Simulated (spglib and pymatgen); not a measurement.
Space group Cc (No. 9); a = 9.3010 Å, b = 16.0772 Å, c = 7.3496 Å, α = 90.00°, β = 90.14°, γ = 90.00°

| atom | site | symmetry | x | y | z |
|---|---|---|---|---|---|
| Na | 4a | 1 | 0.0064 | 0.5329 | 0.1151 |
| Na | 4a | 1 | 0.2031 | 0.7319 | 0.1132 |
| Na | 4a | 1 | 0.4949 | 0.6394 | 0.2795 |
| Na | 4a | 1 | 0.2798 | 0.4313 | 0.2967 |
| Na | 4a | 1 | 0.2185 | 0.0708 | 0.7713 |
| Sr | 4a | 1 | 0.2970 | 0.2355 | 0.1085 |
| Nb | 4a | 1 | 0.4967 | 0.1646 | 0.5026 |
| P | 4a | 1 | 0.0015 | 0.1925 | 0.8973 |
| P | 4a | 1 | 0.2869 | 0.0960 | 0.3924 |
| P | 4a | 1 | 0.2128 | 0.5967 | 0.4051 |
| P | 4a | 1 | 0.0025 | 0.3317 | 0.3284 |

**Question.** Decompose the zone-centre vibrations into irreducible representations and say which are IR or Raman active.

**Answer.** Point group m, 22 atoms in the primitive cell, 66 modes. Γ = 33A' + 33A''. Acoustic: 2A' + A''. IR active: 31A' + 32A''. Raman active: 31A' + 32A''. Silent: none. (Labels as in phonopy's character tables, standard setting.)

The structure is the DFT-relaxed one (GGA, GGA+U or r2SCAN) of Materials Project entry mp-1220783. By spglib and pymatgen, symprec 0.01 Å.
